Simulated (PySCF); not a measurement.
Gas-phase reaction: ZrCl₄.H₂O + H₂O ⇌ ZrO₂ + 4 HCl

Method: PySCF energies (xtb for GFN2) plus ideal-gas RRHO corrections (1 bar). S°(298 K) at PBE0/def2-TZVP differs from the NASA 1993 table for ZrO₂ (-6 J/mol/K); whether the harmonic model or the table's entry is off was not settled. † marks an energy on the PBE0/def2-TZVP geometry and frequencies; other levels use their own. MP2 and CCSD(T) freeze the core. All species are closed-shell singlets. Zr: scalar-relativistic def2 core potential, no spin-orbit coupling. Adducts (ZrCl₄.H₂O) have no counterpoise correction, and HF, PBE, BLYP, B3LYP and PBE0 lack dispersion. ZrCl₄.H₂O: computed as isolated molecules; such fragments, hydroxides, amides, oligomers or adducts are transient or little studied in the gas. MP2 isn't extrapolated to the basis-set limit; its ΔH°(298 K) is 732.8 kJ in def2-SVP and 730.5 kJ in def2-TZVPP. CCSD(T) isn't extrapolated to the basis-set limit. The harmonic model lacks anharmonicity and excited electronic states, which grow with temperature; levels with a mode under 35 cm⁻¹ are left out. Soft modes under 120 cm⁻¹ make the harmonic entropy rough for ZrCl₄.H₂O. Warning, large T1 diagnostic: ZrO₂ (CCSD(T)/def2-SVP†).

ΔH° and ΔS° at 298 K: BLYP/def2-TZVP† 659 kJ, 384 J/K; CCSD(T)/def2-SVP† 769 kJ, 384 J/K; GFN2-xTB 1161 kJ, 370 J/K; M06-2X/def2-TZVP† 811 kJ, 384 J/K; MP2/def2-SVP† 733 kJ, 384 J/K.

With the heat capacities included, give log10 K (1 bar) at 500, 800, 1000, 1200, 2500 K from BLYP/def2-TZVP†, CCSD(T)/def2-SVP†, GFN2-xTB, M06-2X/def2-TZVP†, MP2/def2-SVP†.


```csv
T (K),BLYP/def2-TZVP†,CCSD(T)/def2-SVP†,GFN2-xTB,M06-2X/def2-TZVP†,MP2/def2-SVP†
500,-48.9,-60.4,-102.0,-64.8,-56.6
800,-23.3,-30.5,-56.8,-33.3,-28.2
1000,-14.9,-20.6,-41.8,-22.8,-18.7
1200,-9.3,-14.1,-31.8,-15.9,-12.5
2500,4.9,2.6,-6.3,1.7,3.3
```
